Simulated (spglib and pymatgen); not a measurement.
# Ti$_{2}$Be$_{17}$ structure problem

Space group R-3m, hexagonal axes (No. 166); a = 7.343 Å, b = 7.343 Å, c = 10.735 Å, α = 90.00°, β = 90.00°, γ = 120.00°

| atom | site | symmetry | x | y | z |
|---|---|---|---|---|---|
| Ti | 6c | 3m | 0.0000 | 0.0000 | 0.1636 |
| Be | 6c | 3m | 0.0000 | 0.0000 | 0.4009 |
| Be | 9e | .2/m | 0.0000 | 0.5000 | 0.0000 |
| Be | 18g | .2 | 0.2956 | 0.2956 | 0.5000 |
| Be | 18h | .m | 0.3284 | 0.1642 | 0.0112 |

Task: List the strongest reflections for Cu Kα radiation (λ = 1.54184 Å).

Result: Simulated powder pattern, Cu Kα, λ = 1.54184 Å (kinematic, ideal powder, no thermal factors, no anomalous dispersion; the 30 strongest lines at most, above 1 %, up to 2θ = 90°):

| 2θ (°) | d (Å) | I/Imax (%) | hkl |
|---|---|---|---|
| 16.20 | 5.471 | 44 | (1 0 -1 1) |
| 21.67 | 4.102 | 26 | (0 1 -1 2) |
| 24.24 | 3.672 | 77 | (1 1 -2 0) |
| 24.88 | 3.578 | 26 | (0003) |
| 29.29 | 3.049 | 20 | (0 2 -2 1) |
| 32.73 | 2.736 | 14 | (2 0 -2 2) |
| 35.02 | 2.563 | 100 | (1 1 -2 3) |
| 36.33 | 2.473 | 16 | (1 0 -1 4) |
| 38.38 | 2.346 | 17 | (2 1 -3 1) |
| 41.15 | 2.194 | 17 | (1 2 -3 2) |
| 42.65 | 2.120 | 46 | (3 0 -3 0) |
| 44.16 | 2.051 | 18 | (0 2 -2 4) |
| 44.54 | 2.034 | 5.2 | (0 1 -1 5) |
| 49.66 | 1.836 | 42 | (2 2 -4 0) |
| 50.01 | 1.824 | 76 | (0 3 -3 3)+(3 0 -3 3) |
| 51.01 | 1.791 | 16 | (2 1 -3 4) |
| 51.05 | 1.789 | 18 | (0006) |
| 51.35 | 1.779 | 9.2 | (2 0 -2 5) |
| 57.28 | 1.608 | 6.1 | (1 1 -2 6) |
| 57.56 | 1.601 | 6.3 | (1 2 -3 5) |
| 64.45 | 1.446 | 5.2 | (3 2 -5 1) |
| 67.49 | 1.388 | 8.6 | (4 1 -5 0) |
| 68.64 | 1.367 | 13 | (3 0 -3 6)+(0 3 -3 6) |
| 73.14 | 1.294 | 21 | (4 1 -5 3)+(1 4 -5 3) |
| 73.21 | 1.293 | 5.5 | (2 1 -3 7) |
| 73.95 | 1.282 | 5.7 | (3 2 -5 4) |
| 73.98 | 1.281 | 16 | (2 2 -4 6) |
| 78.09 | 1.224 | 5.5 | (3 3 -6 0) |
| 83.48 | 1.158 | 13 | (3 3 -6 3) |
| 85.62 | 1.134 | 7.4 | (1 1 -2 9) |

Coordinates from mp-12648 of the Materials Project (computed, not measured). Worked out with spglib and pymatgen to 0.01 Å.
